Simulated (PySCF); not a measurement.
PySCF input:

```python
from pyscf import gto, scf, dft

mol = gto.M(
    atom='''
    B    -0.65915023    0.05366372   -0.02839720
    C    -2.15970650    0.17582923   -0.09304346
    Br    0.44894422    1.62735313   -0.08196048
    Br    0.17164014   -1.67787707    0.10869621
    H    -2.65662284    1.13562907   -0.17042284
    H    -2.80983961   -0.69058532   -0.06508071
    ''',
    basis='def2-tzvpd',
    charge=0,
    spin=1,
    verbose=4,
)

mf = scf.UHF(mol).density_fit(auxbasis='def2-universal-jkfit')
mf.conv_tol = 1e-9
mf.max_cycle = 100
mf.max_memory = 1500
mf.kernel()
if not mf.converged:
    mf = mf.newton()
    mf.kernel(mf.make_rdm1())
for _ in range(2):
    mo, _, stable, _ = mf.stability(return_status=True)
    if stable:
        break
    mf.kernel(mf.make_rdm1(mo, mf.mo_occ))
mf.analyze()
```

### Question
Which total energy does the run end on?

### Answer
-5208.61740 Eh (HF/def2-TZVPD).

It need not be the lowest isomer of its formula.
